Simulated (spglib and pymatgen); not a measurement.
Ho(Co$_{2}$B)$_{6}$: one structure

Space group R-3m, hexagonal axes (No. 166); a = 9.335 Å, b = 9.335 Å, c = 7.343 Å, α = 90.00°, β = 90.00°, γ = 120.00°

```json
[
 {"atom": "Ho", "site": "3a", "symmetry": "-3m", "x": "0.0000", "y": "0.0000", "z": "0.0000"},
 {"atom": "Co", "site": "18g", "symmetry": ".2", "x": "0.3675", "y": "0.3675", "z": "0.5000"},
 {"atom": "Co", "site": "18h", "symmetry": ".m", "x": "0.0905", "y": "0.1810", "z": "0.3663"},
 {"atom": "B", "site": "18h", "symmetry": ".m", "x": "0.1839", "y": "0.3679", "z": "0.0472"}
]
```

Q: Which lines does a powder of this crystal give with Cu Kα radiation (λ = 1.54184 Å)?

A: Simulated powder pattern, Cu Kα, λ = 1.54184 Å (kinematic, ideal powder, no thermal factors, no anomalous dispersion; the 30 strongest lines at most, above 1 %, up to 2θ = 90°):

```json
[
 {"2θ (°)": "19.01", "d (Å)": "4.667", "I/Imax (%)": "3.6", "hkl": "(1 1 -2 0)"},
 {"2θ (°)": "25.15", "d (Å)": "3.541", "I/Imax (%)": "11", "hkl": "(0 2 -2 1)"},
 {"2θ (°)": "26.67", "d (Å)": "3.343", "I/Imax (%)": "3.9", "hkl": "(0 1 -1 2)"},
 {"2θ (°)": "31.72", "d (Å)": "2.821", "I/Imax (%)": "16", "hkl": "(2 1 -3 1)"},
 {"2θ (°)": "32.96", "d (Å)": "2.718", "I/Imax (%)": "41", "hkl": "(2 0 -2 2)"},
 {"2θ (°)": "33.25", "d (Å)": "2.695", "I/Imax (%)": "33", "hkl": "(3 0 -3 0)"},
 {"2θ (°)": "41.66", "d (Å)": "2.168", "I/Imax (%)": "58", "hkl": "(1 1 -2 3)"},
 {"2θ (°)": "42.14", "d (Å)": "2.144", "I/Imax (%)": "100", "hkl": "(1 3 -4 1)"},
 {"2θ (°)": "46.61", "d (Å)": "1.949", "I/Imax (%)": "3.5", "hkl": "(4 0 -4 1)"},
 {"2θ (°)": "47.52", "d (Å)": "1.914", "I/Imax (%)": "24", "hkl": "(3 1 -4 2)"},
 {"2θ (°)": "50.36", "d (Å)": "1.812", "I/Imax (%)": "20", "hkl": "(3 0 -3 3)+(0 3 -3 3)"},
 {"2θ (°)": "51.62", "d (Å)": "1.771", "I/Imax (%)": "6.4", "hkl": "(0 4 -4 2)"},
 {"2θ (°)": "54.31", "d (Å)": "1.689", "I/Imax (%)": "9.1", "hkl": "(2 2 -4 3)"},
 {"2θ (°)": "54.93", "d (Å)": "1.672", "I/Imax (%)": "6.6", "hkl": "(0 2 -2 4)"},
 {"2θ (°)": "55.51", "d (Å)": "1.655", "I/Imax (%)": "7.5", "hkl": "(2 3 -5 2)"},
 {"2θ (°)": "58.67", "d (Å)": "1.574", "I/Imax (%)": "6.9", "hkl": "(2 1 -3 4)"},
 {"2θ (°)": "59.41", "d (Å)": "1.556", "I/Imax (%)": "22", "hkl": "(3 3 -6 0)"},
 {"2θ (°)": "62.05", "d (Å)": "1.496", "I/Imax (%)": "4.7", "hkl": "(2 4 -6 1)"},
 {"2θ (°)": "62.80", "d (Å)": "1.480", "I/Imax (%)": "17", "hkl": "(5 0 -5 2)"},
 {"2θ (°)": "64.48", "d (Å)": "1.445", "I/Imax (%)": "5.0", "hkl": "(0 1 -1 5)"},
 {"2θ (°)": "65.19", "d (Å)": "1.431", "I/Imax (%)": "12", "hkl": "(1 4 -5 3)+(4 1 -5 3)"},
 {"2θ (°)": "65.74", "d (Å)": "1.420", "I/Imax (%)": "5.3", "hkl": "(1 3 -4 4)"},
 {"2θ (°)": "72.44", "d (Å)": "1.305", "I/Imax (%)": "4.6", "hkl": "(3 2 -5 4)"},
 {"2θ (°)": "77.73", "d (Å)": "1.229", "I/Imax (%)": "8.8", "hkl": "(3 1 -4 5)"},
 {"2θ (°)": "78.08", "d (Å)": "1.224", "I/Imax (%)": "3.4", "hkl": "(0006)"},
 {"2θ (°)": "78.89", "d (Å)": "1.213", "I/Imax (%)": "8.3", "hkl": "(0 5 -5 4)"},
 {"2θ (°)": "84.70", "d (Å)": "1.144", "I/Imax (%)": "9.0", "hkl": "(5 2 -7 3)+(2 5 -7 3)"},
 {"2θ (°)": "85.02", "d (Å)": "1.141", "I/Imax (%)": "9.0", "hkl": "(7 0 -7 1)+(3 5 -8 1)"},
 {"2θ (°)": "87.55", "d (Å)": "1.114", "I/Imax (%)": "9.3", "hkl": "(0 3 -3 6)+(3 0 -3 6)"},
 {"2θ (°)": "88.82", "d (Å)": "1.102", "I/Imax (%)": "9.0", "hkl": "(5 3 -8 2)+(0 7 -7 2)"}
]
```

Coordinates from mp-1105128 of the Materials Project (computed, not measured). Analysis: spglib and pymatgen, 0.01 Å.
